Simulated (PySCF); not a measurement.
**Worked example: chemical shift, span and skew from a shielding tensor**

C2H3BO3, SMILES C1OB(O)C1=O. Atoms are numbered in the order given.

```xyz
9

O      1.3049     1.6101     0.0000
C      0.4217     0.8035     0.0000
C     -1.1146     0.9269     0.0000
O     -1.2705    -0.5094     0.0000
B      0.0716    -0.7886     0.0000
O      0.6287    -2.0050     0.0000
H     -1.5482     1.3885     0.9027
H     -1.5482     1.3885    -0.9027
H      1.5905    -1.9828     0.0000
```
Charge 0, spin multiplicity 1.

Coordinates come from a PBE0-D3(BJ)/def2-SVP optimisation. The structure was generated by enumeration, and PubChem lists no compound with its InChIKey, so it may never have been made. One conformer was computed; it need not be the lowest.

GIAO shieldings from PySCF with PBE/pcSseg-1, non-relativistic, no solvent. The symmetric part of the tensor of C2 has the principal values -135.5, -80.2, 58.9 ppm. The same nucleus in TMS has σ = 182.0 ppm at this level (PySCF, at its B3LYP-D3(BJ)/def2-TZVP geometry).

**Question.** Work out the isotropic shielding, the ¹³C shift against TMS, the span and the skew.

**Answer.** 
σ(iso) = (σ11 + σ22 + σ33)/3 = -52.3 ppm. δ = σ(ref) − σ(iso) = 182.0 − (-52.3) = 234.3 ppm.
Span Ω = σ33 − σ11 = 194.4 ppm. Skew κ = 3(σ(iso) − σ22)/Ω = 0.43. Tumbling in solution averages the tensor to δ; in a static solid the shielding alone would spread this spin-1/2 line over Ω.
